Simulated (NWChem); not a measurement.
Species: CH2FNOSi; SMILES F[Si@@H]1OC=N1

```xyz
7

F      0.0082     1.7986    -0.4723
Si    -0.0583     0.4560     0.4033
N     -1.1092    -0.8490    -0.1392
C      0.0060    -1.4588    -0.3239
O      1.1304    -0.7183    -0.0693
H     -0.0160     0.8392     1.8262
H      0.1649    -2.5000    -0.6448
```
Atoms are numbered in this order, from 1.

Results from NWChem. Coordinates come from a PBE0/def2-SVP optimisation. Level: B3LYP/def2-SVP with SMD (1 M gas to 1 M solution), gas-phase geometry. Reactions with the solvent are ignored.

Q: Order these by “cavity-dispersion-structure term (kcal/mol)”, lowest first: toluene; water; chloroform.

A: toluene (0.5), chloroform (1.0), water (2.3)
